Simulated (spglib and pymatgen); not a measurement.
ScNiB4 in Pbam

Space group Pbam (No. 55); a = 5.7802 Å, b = 11.2065 Å, c = 3.2432 Å, α = β = γ = 90.00°

```csv
atom,site,symmetry,x,y,z
Sc,4g,..m,0.1270,0.1504,0.0000
Ni,4g,..m,0.1345,0.4116,0.0000
B,4h,..m,0.2888,0.3135,0.5000
B,4h,..m,0.3657,0.4676,0.5000
B,4h,..m,0.3842,0.0488,0.5000
B,4h,..m,0.4792,0.1937,0.5000
```

Problem. Decompose the zone-centre vibrations into irreducible representations and say which are IR or Raman active.

Solution. Point group mmm, 24 atoms in the primitive cell, 72 modes. Γ = 12Ag + 12B1g + 6B2g + 6B3g + 6Au + 6B1u + 12B2u + 12B3u. Acoustic: B1u + B2u + B3u. IR active: 5B1u + 11B2u + 11B3u. Raman active: 12Ag + 12B1g + 6B2g + 6B3g. Silent: 6Au. (Labels as in phonopy's character tables, standard setting.)

The structure is the DFT-relaxed one (GGA, GGA+U or r2SCAN) of Materials Project entry mp-21081. (spglib and pymatgen; tolerance 0.01 Å.)
